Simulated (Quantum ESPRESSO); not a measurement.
Output of a Quantum ESPRESSO run (abridged):

```
     G-vector sticks info
     --------------------
     sticks:   dense  smooth     PW     G-vecs:    dense   smooth      PW
     Sum         595     475    151                 9721     6879    1243

     bravais-lattice index     =            2
     lattice parameter (alat)  =       9.3261  a.u.
     unit-cell volume          =     202.7859 (a.u.)^3
     number of atoms/cell      =            1
     number of atomic types    =            1
     number of electrons       =        14.00
     number of Kohn-Sham states=           11
     kinetic-energy cutoff     =      40.0000  Ry
     charge density cutoff     =     200.0000  Ry
     scf convergence threshold =      1.0E-10
     mixing beta               =       0.7000
     number of iterations used =            8  plain     mixing
     Exchange-correlation= SLA  PW   PBE  PBE
                           (   1   4   3   4   0   0   0)

     crystal axes: (cart. coord. in units of alat)
               a(1) = (  -0.500000   0.000000   0.500000 )
               a(2) = (   0.000000   0.500000   0.500000 )
               a(3) = (  -0.500000   0.500000   0.000000 )

     reciprocal axes: (cart. coord. in units 2 pi/alat)
               b(1) = ( -1.000000 -1.000000  1.000000 )
               b(2) = (  1.000000  1.000000  1.000000 )
               b(3) = ( -1.000000  1.000000 -1.000000 )

     ./pb_pbe_v1.uspp.F.UPF
     Pseudo is Ultrasoft + core correction, Zval = 14.0
     Using radial grid of  899 points,  6 beta functions with:
     Q(r) pseudized with  6 coefficients,  rinner =    1.000   1.000   1.000
                                                       1.000   1.000

     atomic species   valence    mass     pseudopotential
     Pb               14.00   207.20000     Pb( 1.00)

     48 Sym. Ops., with inversion, found

   Cartesian axes

     site n.     atom                  positions (alat units)
         1        Pb     tau(   1) = (   0.0000000   0.0000000   0.0000000  )

     number of k points=    72  Gaussian smearing, width (Ry)=  0.0073
                       cart. coord. in units 2pi/alat
        k(    1) = (   0.0000000   0.0000000   0.0000000), wk =   0.0011574
        k(    2) = (  -0.0833333   0.0833333  -0.0833333), wk =   0.0092593
        k(    3) = (  -0.1666667   0.1666667  -0.1666667), wk =   0.0092593
   [... 69 lines left out ...]

     Dense  grid:     9721 G-vectors     FFT dimensions: (  30,  30,  30)

     Smooth grid:     6879 G-vectors     FFT dimensions: (  27,  27,  27)

     Initial potential from superposition of free atoms

     starting charge      13.9976, renormalised to      14.0000

     negative rho (up, down):  1.736E-02 0.000E+00

     Self-consistent Calculation

     iteration #  1     ecut=    40.00 Ry     beta= 0.70
     Davidson diagonalization with overlap
     ethr =  1.00E-02,  avg # of iterations =  3.9

     Threshold (ethr) on eigenvalues was too large:
     Diagonalizing with lowered threshold

     Davidson diagonalization with overlap
     c_bands:  1 eigenvalues not converged
     c_bands:  1 eigenvalues not converged
     c_bands:  1 eigenvalues not converged
     c_bands:  1 eigenvalues not converged
     c_bands:  1 eigenvalues not converged
     c_bands:  1 eigenvalues not converged
     c_bands:  1 eigenvalues not converged
     ethr =  1.61E-05,  avg # of iterations =  6.7

     negative rho (up, down):  1.747E-02 0.000E+00

     total energy              =    -164.15451029 Ry
     estimated scf accuracy    <       0.00230798 Ry

     iteration #  2     ecut=    40.00 Ry     beta= 0.70
     Davidson diagonalization with overlap
     ethr =  1.65E-05,  avg # of iterations =  2.4

     negative rho (up, down):  1.765E-02 0.000E+00

     total energy              =    -164.15505932 Ry
     estimated scf accuracy    <       0.00016865 Ry

     iteration #  3     ecut=    40.00 Ry     beta= 0.70
     Davidson diagonalization with overlap
     c_bands:  1 eigenvalues not converged
     c_bands:  1 eigenvalues not converged
     c_bands:  2 eigenvalues not converged
     c_bands:  1 eigenvalues not converged
     c_bands:  4 eigenvalues not converged
     c_bands:  1 eigenvalues not converged
     c_bands:  1 eigenvalues not converged
     c_bands:  1 eigenvalues not converged
     c_bands:  2 eigenvalues not converged
     c_bands:  2 eigenvalues not converged
     ethr =  1.20E-06,  avg # of iterations =  8.4

     negative rho (up, down):  1.780E-02 0.000E+00

     total energy              =    -164.15511225 Ry
     estimated scf accuracy    <       0.00000820 Ry

     iteration #  4     ecut=    40.00 Ry     beta= 0.70
     Davidson diagonalization with overlap
     c_bands:  2 eigenvalues not converged
     c_bands:  1 eigenvalues not converged
     ethr =  5.86E-08,  avg # of iterations =  6.3

     negative rho (up, down):  1.782E-02 0.000E+00

     total energy              =    -164.15511711 Ry
     estimated scf accuracy    <       0.00000005 Ry

     iteration #  5     ecut=    40.00 Ry     beta= 0.70
     Davidson diagonalization with overlap
     c_bands:  1 eigenvalues not converged
     ethr =  3.46E-10,  avg # of iterations =  4.6

     negative rho (up, down):  1.782E-02 0.000E+00

     total energy              =    -164.15511721 Ry
     estimated scf accuracy    <          1.0E-09 Ry

     iteration #  6     ecut=    40.00 Ry     beta= 0.70
     Davidson diagonalization with overlap
     ethr =  7.15E-12,  avg # of iterations =  3.6

     negative rho (up, down):  1.782E-02 0.000E+00

     End of self-consistent calculation

          k = 0.0000 0.0000 0.0000 (   893 PWs)   bands (ev):

    -5.6570  -5.6570  -5.6570  -5.5139  -5.5139  -0.3901  18.9082  18.9082
    18.9082  19.4196  21.2346

          k =-0.0833 0.0833-0.0833 (   881 PWs)   bands (ev):

    -5.6573  -5.6468  -5.6468  -5.5144  -5.5144  -0.2552  17.3613  18.7404
    18.7404  19.4308  20.9580

   [... 70 blocks of this kind left out ...]

     the Fermi energy is    11.4674 ev

!    total energy              =    -164.15511721 Ry
     estimated scf accuracy    <          2.7E-11 Ry
     smearing contrib. (-TS)   =      -0.00048091 Ry
     internal energy E=F+TS    =    -164.15463630 Ry

     The total energy is F=E-TS. E is the sum of the following terms:
     one-electron contribution =     -30.47052534 Ry
     hartree contribution      =      26.07707609 Ry
     xc contribution           =     -63.40421974 Ry
     ewald contribution        =     -96.35696732 Ry

     convergence has been achieved in   6 iterations

     negative rho (up, down):  1.782E-02 0.000E+00

     Forces acting on atoms (cartesian axes, Ry/au):

     atom    1 type  1   force =     0.00000000    0.00000000    0.00000000

     Total force =     0.000000     Total SCF correction =     0.000000

     negative rho (up, down):  1.782E-02 0.000E+00
          total   stress  (Ry/bohr**3)                   (kbar)     P=       29.98
   0.00020378   0.00000000   0.00000000           29.98        0.00        0.00
   0.00000000   0.00020378  -0.00000000            0.00       29.98       -0.00
   0.00000000  -0.00000000   0.00020378            0.00       -0.00       29.98

   JOB DONE.
```

Problem. What input produced this log?

Solution. Other spellings and defaults could give the same log, and not every line can be read from it. The input that was run (DFT, PBE, plane waves, GBRV 1.5 ultrasoft (PBE) pseudopotentials):

```fortran
&control
    calculation = 'scf'
    prefix = 'pb'
    outdir = './tmp'
    pseudo_dir = './'
    tprnfor = .true.
    tstress = .true.
/
&system
    ibrav = 2
    celldm(1) = 9.326081884
    nat = 1
    ntyp = 1
    ecutwfc = 40
    ecutrho = 200
    occupations = 'smearing'
    smearing = 'gaussian'
    degauss = 0.0073499
/
&electrons
    conv_thr = 1e-10
/
ATOMIC_SPECIES
Pb   207.2000  pb_pbe_v1.uspp.F.UPF
ATOMIC_POSITIONS angstrom
Pb    0.000000000    0.000000000    0.000000000
K_POINTS automatic
12 12 12  0 0 0
```

The starting cell has typed, rounded lattice constants, without a prior relaxation at this level. Its lattice was rescaled by up to half a per cent. Spin-orbit coupling is off.
